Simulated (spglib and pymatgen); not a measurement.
Simulated powder pattern, Cu Kα, λ = 1.54184 Å (kinematic, ideal powder, no thermal factors, no anomalous dispersion; the 14 strongest lines at most, above 1 %, up to 2θ = 90°):

```json
[
 {"2θ (°)": "31.16", "I/Imax (%)": "100"},
 {"2θ (°)": "32.76", "I/Imax (%)": "48"},
 {"2θ (°)": "39.09", "I/Imax (%)": "5.3"},
 {"2θ (°)": "42.18", "I/Imax (%)": "22"},
 {"2θ (°)": "47.01", "I/Imax (%)": "29"},
 {"2θ (°)": "54.41", "I/Imax (%)": "22"},
 {"2θ (°)": "57.48", "I/Imax (%)": "39"},
 {"2θ (°)": "64.98", "I/Imax (%)": "20"},
 {"2θ (°)": "68.67", "I/Imax (%)": "7.9"},
 {"2θ (°)": "70.26", "I/Imax (%)": "10"},
 {"2θ (°)": "77.32", "I/Imax (%)": "6.4"},
 {"2θ (°)": "78.19", "I/Imax (%)": "8.7"},
 {"2θ (°)": "83.99", "I/Imax (%)": "8.8"},
 {"2θ (°)": "88.87", "I/Imax (%)": "12"}
]
```

**Question.** To which candidate does the pattern belong?
A. Sr2CuSi2O7, P-42₁m (No. 113), a = b = 8.2065 Å, c = 5.1114 Å, α = β = γ = 90.00°
B. Sr2NiMoO6, I4/m (No. 87), a = b = 5.6125 Å, c = 8.0601 Å, α = β = γ = 90.00°
C. SrCu2(BO3)2, I4/mcm (No. 140), a = b = 9.1006 Å, c = 6.8558 Å, α = β = γ = 90.00°
D. Sr2CuMoO6, I4/m (No. 87), a = b = 5.4671 Å, c = 8.5697 Å, α = β = γ = 90.00°

**Answer.** D, Sr2CuMoO6, I4/m (No. 87), a = b = 5.4671 Å, c = 8.5697 Å, α = β = γ = 90.00°

Other candidates: Sr2CuSi2O7, DFT-relaxed, Materials Project mp-15748; Sr2NiMoO6, DFT-relaxed, Materials Project mp-18940; SrCu2(BO3)2, DFT-relaxed, Materials Project mp-558472.

Structure: Materials Project mp-1079351, relaxed with DFT. Analysis: spglib and pymatgen, 0.01 Å.
